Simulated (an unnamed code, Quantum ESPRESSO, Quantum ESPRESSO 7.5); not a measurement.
## C6 chain between two In chains: ballistic transmission

How well does the junction conduct in the ballistic limit? It is: C6 chain between two In chains.

Calculated with Quantum ESPRESSO 7.5; plane-wave DFT, PBE, GBRV ultrasoft pseudopotentials (cross-check by the unnamed code with PAW datasets).

## (1) Set-up

The cell holds 16 atoms: 10 In and 6 C. Cell: a = 7.500 Å, b = 7.500 Å, c = 37.011 Å, α = 90.0°, β = 90.0°, γ = 90.0°. Regions: left lead, 5 atoms (5 In); channel, 6 atoms (6 C); right lead, 5 atoms (5 In). Vacuum lies along a and b. The structure is stacked along c, and the current runs across the ab planes.

As a file:

```cif
data_structure
_symmetry_space_group_name_H-M 'P 1'
_symmetry_Int_Tables_number 1
_cell_length_a 7.5000
_cell_length_b 7.5000
_cell_length_c 37.0114
_cell_angle_alpha 90.000
_cell_angle_beta 90.000
_cell_angle_gamma 90.000
_cell_volume 2081.89
loop_
_atom_site_label
_atom_site_type_symbol
_atom_site_fract_x
_atom_site_fract_y
_atom_site_fract_z
_atom_site_occupancy
In1 In 0.50000 0.50000 0.00000 1
In2 In 0.50000 0.50000 0.07971 1
In3 In 0.50000 0.50000 0.15941 1
In4 In 0.50000 0.50000 0.23912 1
In5 In 0.50000 0.50000 0.31882 1
C6 C 0.50000 0.50000 0.37409 1
C7 C 0.50000 0.50000 0.40733 1
C8 C 0.50000 0.50000 0.44353 1
C9 C 0.50000 0.50000 0.47676 1
C10 C 0.50000 0.50000 0.51297 1
C11 C 0.50000 0.50000 0.54620 1
In12 In 0.50000 0.50000 0.60147 1
In13 In 0.50000 0.50000 0.68118 1
In14 In 0.50000 0.50000 0.76088 1
In15 In 0.50000 0.50000 0.84059 1
In16 In 0.50000 0.50000 0.92029 1
```

## (2) Ground state

One periodic cell holds a stretch of lead, the junction and more lead; the atoms stay as built.

Contents of scf.in:

```
&control
  prefix = 'scf'
  outdir = './out'
  pseudo_dir = './pseudo'
  calculation = 'scf'
  tprnfor = .true.
/
&system
  ibrav = 0
  nat = 16
  ntyp = 2
  ecutwfc = 34
  ecutrho = 170
  occupations = 'smearing'
  smearing = 'mv'
  degauss = 0.01
/
&electrons
  conv_thr = 1e-07
  mixing_beta = 0.25
  electron_maxstep = 120
  mixing_mode = 'local-TF'
/
ATOMIC_SPECIES
  In  114.8180  in_pbe_v1.4.uspp.F.UPF
  C   12.0110  c_pbe_v1.2.uspp.F.UPF
CELL_PARAMETERS angstrom
  7.50000000000000 0.00000000000000 0.00000000000000
  0.00000000000000 7.50000000000000 0.00000000000000
  0.00000000000000 0.00000000000000 37.01140000000000
ATOMIC_POSITIONS crystal
  In  0.500000000000 0.500000000000 0.000000000000
  In  0.500000000000 0.500000000000 0.079705171920
  In  0.500000000000 0.500000000000 0.159410343840
  In  0.500000000000 0.500000000000 0.239115515760
  In  0.500000000000 0.500000000000 0.318820687680
  C   0.500000000000 0.500000000000 0.374092847069
  C   0.500000000000 0.500000000000 0.407325850954
  C   0.500000000000 0.500000000000 0.443530912097
  C   0.500000000000 0.500000000000 0.476763915983
  C   0.500000000000 0.500000000000 0.512968977126
  C   0.500000000000 0.500000000000 0.546201981011
  In  0.500000000000 0.500000000000 0.601474140400
  In  0.500000000000 0.500000000000 0.681179312320
  In  0.500000000000 0.500000000000 0.760884484240
  In  0.500000000000 0.500000000000 0.840589656160
  In  0.500000000000 0.500000000000 0.920294828080
K_POINTS automatic
  1 1 3 0 0 0
```

Started as:

```bash
> OMP_NUM_THREADS=1 mpirun -n 4 pw.x -nk 1 -in scf.in > scf.out
```

Log:

```text
Program PWSCF v.7.5 starts
[citation notice left out]

     Parallel version (MPI & OpenMP), running on       4 processor cores
     Number of MPI processes:                 4
     Threads/MPI process:                     1

     MPI processes distributed on     1 nodes
[...]
Current dimensions of program PWSCF are:
     Max number of different atomic species (ntypx) = 10
     Max number of k-points (npk) =  40000
     Max angular momentum in pseudopotentials (lmaxx) =  4
     Message from routine setup:
     using ibrav=0 with symmetry is DISCOURAGED, use correct ibrav instead

     R & G space division:  proc/nbgrp/npool/nimage =       4
     Subspace diagonalization in iterative solution of the eigenvalue problem:
     a serial algorithm will be used

     Parallelization info
     --------------------
     sticks:   dense  smooth     PW     G-vecs:    dense   smooth      PW
     Min         677     544    138               131487    94066   11938
     Max         678     545    139               131514    94083   11951
     Sum        2709    2177    553               525983   376291   47779

     Using Slab Decomposition

     bravais-lattice index     =            0
     lattice parameter (alat)  =      14.1729  a.u.
     unit-cell volume          =   14049.2985 (a.u.)^3
     number of atoms/cell      =           16
     number of atomic types    =            2
     number of electrons       =       154.00
     number of Kohn-Sham states=           92
     kinetic-energy cutoff     =      34.0000  Ry
     charge density cutoff     =     170.0000  Ry
     scf convergence threshold =      1.0E-07
     mixing beta               =       0.2500
     number of iterations used =            8  local-TF  mixing
     Exchange-correlation= SLA  PW   PBE  PBE
                           (   1   4   3   4   0   0   0)

     celldm(1)=  14.172946  celldm(2)=   0.000000  celldm(3)=   0.000000
     celldm(4)=   0.000000  celldm(5)=   0.000000  celldm(6)=   0.000000

     crystal axes: (cart. coord. in units of alat)
               a(1) = (   1.000000   0.000000   0.000000 )
               a(2) = (   0.000000   1.000000   0.000000 )
               a(3) = (   0.000000   0.000000   4.934853 )

     reciprocal axes: (cart. coord. in units 2 pi/alat)
               b(1) = (  1.000000  0.000000  0.000000 )
               b(2) = (  0.000000  1.000000  0.000000 )
               b(3) = (  0.000000  0.000000  0.202640 )

     PseudoPot. # 1 for In read from file:
     ./pseudo/in_pbe_v1.4.uspp.F.UPF
     Pseudo is Ultrasoft + core correction, Zval = 13.0
     Generated by new atomic code, or converted to UPF format
     Using radial grid of  889 points,  6 beta functions with:
                l(1) =   0
                l(2) =   0
                l(3) =   1
                l(4) =   1
                l(5) =   2
                l(6) =   2
     Q(r) pseudized with  6 coefficients,  rinner =    1.400   1.400   1.400
                                                       1.400   1.400

     PseudoPot. # 2 for C  read from file:
     ./pseudo/c_pbe_v1.2.uspp.F.UPF
     Pseudo is Ultrasoft + core correction, Zval =  4.0
     Generated by new atomic code, or converted to UPF format
     Using radial grid of  721 points,  4 beta functions with:
                l(1) =   0
                l(2) =   0
                l(3) =   1
                l(4) =   1
     Q(r) pseudized with  8 coefficients,  rinner =    1.100   1.100   1.100

     atomic species   valence    mass     pseudopotential
     In               13.00   114.81800     In( 1.00)
     C                 4.00    12.01100     C ( 1.00)

      8 Sym. Ops. (no inversion) found

   Cartesian axes

     site n.     atom                  positions (alat units)
         1        In     tau(   1) = (   0.5000000   0.5000000   0.0000000  )
         2        In     tau(   2) = (   0.5000000   0.5000000   0.3933333  )
         3        In     tau(   3) = (   0.5000000   0.5000000   0.7866667  )
         4        In     tau(   4) = (   0.5000000   0.5000000   1.1800000  )
         5        In     tau(   5) = (   0.5000000   0.5000000   1.5733333  )
         6        C      tau(   6) = (   0.5000000   0.5000000   1.8460933  )
         7        C      tau(   7) = (   0.5000000   0.5000000   2.0100933  )
         8        C      tau(   8) = (   0.5000000   0.5000000   2.1887600  )
         9        C      tau(   9) = (   0.5000000   0.5000000   2.3527600  )
        10        C      tau(  10) = (   0.5000000   0.5000000   2.5314267  )
        11        C      tau(  11) = (   0.5000000   0.5000000   2.6954267  )
        12        In     tau(  12) = (   0.5000000   0.5000000   2.9681867  )
        13        In     tau(  13) = (   0.5000000   0.5000000   3.3615200  )
        14        In     tau(  14) = (   0.5000000   0.5000000   3.7548533  )
        15        In     tau(  15) = (   0.5000000   0.5000000   4.1481867  )
        16        In     tau(  16) = (   0.5000000   0.5000000   4.5415200  )

     number of k points=     2  Marzari-Vanderbilt smearing, width (Ry)=  0.0100
                       cart. coord. in units 2pi/alat
        k(    1) = (   0.0000000   0.0000000   0.0000000), wk =   0.6666667
        k(    2) = (   0.0000000   0.0000000   0.0675468), wk =   1.3333333

     Dense  grid:   525983 G-vectors     FFT dimensions: (  60,  60, 300)

     Smooth grid:   376291 G-vectors     FFT dimensions: (  54,  54, 270)

     Estimated max dynamical RAM per process >     599.86 MB

     Estimated total dynamical RAM >       2.34 GB

     Check: negative core charge=   -0.000001

     Initial potential from superposition of free atoms

     starting charge     138.9998, renormalised to     154.0000

     negative rho (up, down):  1.306E-02 0.000E+00
     Starting wfcs are  114 randomized atomic wfcs

     total cpu time spent up to now is        3.4 secs

     per-process dynamical memory:   180.8 Mb

     Self-consistent Calculation

     iteration #  1     ecut=    34.00 Ry     beta= 0.25
     Davidson diagonalization with overlap
     ethr =  1.00E-02,  avg # of iterations = 12.5

     negative rho (up, down):  5.452E-01 0.000E+00

     total cpu time spent up to now is       20.5 secs

     total energy              =   -1417.50765761 Ry
     estimated scf accuracy    <    2966.45624484 Ry

     iteration #  2     ecut=    34.00 Ry     beta= 0.25
[...]
Minimization algorithm failed to find Fermi energy: reverting to bisection
     Possible cause: smearing is larger than the electronic band-gap.

[...]
total energy              =   -1403.25242762 Ry
     estimated scf accuracy    <       6.29550191 Ry

     iteration #  9     ecut=    34.00 Ry     beta= 0.25
[...]
negative rho (up, down):  1.158E+00 0.000E+00

[...]
total energy              =   -1403.06436856 Ry
     estimated scf accuracy    <       4.70108189 Ry

     iteration # 10     ecut=    34.00 Ry     beta= 0.25
[...]
negative rho (up, down):  9.191E-01 0.000E+00

[...]
total energy              =   -1402.49267094 Ry
     estimated scf accuracy    <       3.63395402 Ry

     iteration # 11     ecut=    34.00 Ry     beta= 0.25
[...]
negative rho (up, down):  8.770E-01 0.000E+00

[...]
total energy              =   -1402.59034234 Ry
     estimated scf accuracy    <       2.41527644 Ry

     iteration # 12     ecut=    34.00 Ry     beta= 0.25
[...]
negative rho (up, down):  4.528E-01 0.000E+00

[...]
total energy              =   -1402.29872138 Ry
     estimated scf accuracy    <       1.15038620 Ry

     iteration # 13     ecut=    34.00 Ry     beta= 0.25
[...]
negative rho (up, down):  4.101E-01 0.000E+00

[...]
total energy              =   -1402.34013110 Ry
     estimated scf accuracy    <       1.86402871 Ry

     iteration # 14     ecut=    34.00 Ry     beta= 0.25
[...]
negative rho (up, down):  4.924E-01 0.000E+00

[...]
total energy              =   -1402.24877011 Ry
     estimated scf accuracy    <       1.90072290 Ry

[...]
iteration # 29     ecut=    34.00 Ry     beta= 0.25
[...]
negative rho (up, down):  7.235E-03 0.000E+00

[...]
total energy              =   -1402.21078612 Ry
     estimated scf accuracy    <       0.00047949 Ry

     iteration # 30     ecut=    34.00 Ry     beta= 0.25
[...]
negative rho (up, down):  7.279E-03 0.000E+00

[...]
total energy              =   -1402.21079862 Ry
     estimated scf accuracy    <       0.00006628 Ry

     iteration # 31     ecut=    34.00 Ry     beta= 0.25
[...]
negative rho (up, down):  8.330E-03 0.000E+00

[...]
total energy              =   -1402.21080617 Ry
     estimated scf accuracy    <       0.00001113 Ry

     iteration # 32     ecut=    34.00 Ry     beta= 0.25
[...]
negative rho (up, down):  9.097E-03 0.000E+00

[...]
total energy              =   -1402.21080658 Ry
     estimated scf accuracy    <       0.00000876 Ry

     iteration # 33     ecut=    34.00 Ry     beta= 0.25
[...]
negative rho (up, down):  8.763E-03 0.000E+00

[...]
total energy              =   -1402.21080768 Ry
     estimated scf accuracy    <       0.00000105 Ry

     iteration # 34     ecut=    34.00 Ry     beta= 0.25
[...]
negative rho (up, down):  8.589E-03 0.000E+00

[...]
total energy              =   -1402.21080771 Ry
     estimated scf accuracy    <       0.00000070 Ry

     iteration # 35     ecut=    34.00 Ry     beta= 0.25
[...]
negative rho (up, down):  8.599E-03 0.000E+00

[...]
total energy              =   -1402.21080780 Ry
     estimated scf accuracy    <       0.00000040 Ry

     iteration # 36     ecut=    34.00 Ry     beta= 0.25
[...]
negative rho (up, down):  8.643E-03 0.000E+00

[...]
End of self-consistent calculation

          k = 0.0000 0.0000 0.0000 ( 47097 PWs)   bands (ev):

   -17.8266 -17.0355 -16.8396 -16.6061 -16.5821 -16.5821 -16.5819 -16.5819
   -16.5693 -16.4836 -16.4836 -16.4835 -16.4835 -16.4642 -16.4273 -16.3721
   -16.3720 -16.3718 -16.3717 -16.3492 -16.3492 -16.3426 -16.3426 -16.3039
   -16.3039 -16.3037 -16.3034 -16.2880 -16.2872 -16.2869 -16.2703 -16.2700
   -16.2673 -16.2670 -16.2604 -16.2604 -16.2451 -16.2449 -16.2447 -16.2446
   -16.2047 -16.2047 -16.1888 -16.1458 -16.1458 -16.0910 -16.0910 -16.0575
   -16.0437 -16.0437 -15.9512 -15.8555 -15.4482 -13.4449 -11.8077  -8.3757
    -8.3372  -7.6928  -7.5462  -7.2967  -6.9465  -6.7895  -6.7895  -6.4846
    -5.9225  -5.4002  -5.4002  -5.2499  -4.4705  -3.5830  -3.5830  -3.5041
    -2.9621  -1.6395  -1.5426  -1.5426  -1.4989  -1.4989  -1.2217  -1.2217
    -1.1067  -1.1067  -0.5409  -0.5409  -0.5100  -0.4982  -0.4982   0.3377
     0.3377   0.3377   0.3377   0.6730

          k = 0.0000 0.0000 0.0675 ( 47014 PWs)   bands (ev):

   -17.8266 -17.0355 -16.8396 -16.6134 -16.5821 -16.5821 -16.5819 -16.5819
   -16.5463 -16.5022 -16.4836 -16.4836 -16.4835 -16.4835 -16.3931 -16.3721
   -16.3720 -16.3718 -16.3717 -16.3492 -16.3492 -16.3426 -16.3426 -16.3069
   -16.3039 -16.3039 -16.3037 -16.3033 -16.2872 -16.2869 -16.2703 -16.2700
   -16.2673 -16.2670 -16.2604 -16.2604 -16.2451 -16.2449 -16.2447 -16.2446
   -16.2047 -16.2047 -16.1787 -16.1458 -16.1458 -16.0910 -16.0910 -16.0617
   -16.0437 -16.0437 -15.9498 -15.8558 -15.4482 -13.4449 -11.8077  -8.3757
    -8.3372  -7.6933  -7.5448  -7.2986  -6.9445  -6.7895  -6.7895  -6.4865
    -5.9207  -5.4002  -5.4002  -5.2516  -4.4688  -3.5830  -3.5830  -3.5067
    -2.9597  -1.6410  -1.5629  -1.5629  -1.4480  -1.4480  -1.3144  -1.3144
    -0.9796  -0.9796  -0.7534  -0.7534  -0.5082  -0.2547  -0.2547   0.0320
     0.0320   0.6570   0.6730   0.7569

     the Fermi energy is    -1.4479 ev

!    total energy              =   -1402.21080777 Ry
     estimated scf accuracy    <       0.00000009 Ry
     smearing contrib. (-TS)   =      -0.00242219 Ry
     internal energy E=F+TS    =   -1402.20838558 Ry

     The total energy is F=E-TS. E is the sum of the following terms:
     one-electron contribution =   -1626.68163637 Ry
     hartree contribution      =     870.52937394 Ry
     xc contribution           =    -397.70851927 Ry
     ewald contribution        =    -248.34760387 Ry

     convergence has been achieved in  36 iterations

     negative rho (up, down):  8.643E-03 0.000E+00

     Forces acting on atoms (cartesian axes, Ry/au):

     atom    1 type  1   force =     0.00000000    0.00000000   -0.00343328
     atom    2 type  1   force =     0.00000000    0.00000000   -0.00807035
     atom    3 type  1   force =     0.00000000    0.00000000   -0.00855695
     atom    4 type  1   force =     0.00000000    0.00000000   -0.00098663
     atom    5 type  1   force =     0.00000000    0.00000000   -0.03168254
     atom    6 type  2   force =     0.00000000    0.00000000   -0.01159768
     atom    7 type  2   force =     0.00000000    0.00000000    0.06707301
     atom    8 type  2   force =     0.00000000    0.00000000   -0.04251967
     atom    9 type  2   force =     0.00000000    0.00000000    0.04245198
     atom   10 type  2   force =     0.00000000    0.00000000   -0.06710057
     atom   11 type  2   force =     0.00000000    0.00000000    0.01155939
     atom   12 type  1   force =     0.00000000    0.00000000    0.03171973
     atom   13 type  1   force =     0.00000000    0.00000000    0.00102967
     atom   14 type  1   force =     0.00000000    0.00000000    0.00857255
     atom   15 type  1   force =     0.00000000    0.00000000    0.00810191
     atom   16 type  1   force =     0.00000000    0.00000000    0.00343943

     Total force =     0.123258     Total SCF correction =     0.000663

[...]
=------------------------------------------------------------------------------=
   JOB DONE.
=------------------------------------------------------------------------------=
```

Wall time 4.8 min (4 MPI ranks of Arm Neoverse V2, shared host); peak memory 2.4 GiB.

Numbers from this step:

```
free energy  : -19078.0499 eV
Fermi energy : -1.448 eV
```

The program's own clock; routines nest. Time by routine:

```csv
routine,wall time (s),calls
PWSCF,287.7,1
electrons,282.4,1
c_bands,190.5,36
cegterg,187.1,72
h_psi,116,406
fftw,91.14,38724
vloc_psi,81.19,406
sum_band,44.58,36
mix_rho,25.4,36
calbec,24.34,486
newd,18.8,37
add_vuspsi,16.94,406
h_psi:calbec,16.9,406
s_psi,16.89,406
```

The run needed 36 iterations to bring the estimated error under 1e-07 Ry; the largest force on any atom, held or free, is 1.73 eV/Å.

(Continued in part 2 of 4.)

[Logs are printed without paths, hosts, clocks, repeated set-up lines and the standing remarks that a program may print on its own settings, such as how far it seeks lower states.]

[Hosts, paths, dates, database ids (printed as entryN), source tags and the programs' standing remarks are cut or masked in the printed files.]

[Maps of the electrostatic potential energy from the unnamed code leave out the sawtooth potential of an applied field or a dipole correction, so their vacuum need not be flat; planar profiles and work functions include it.]
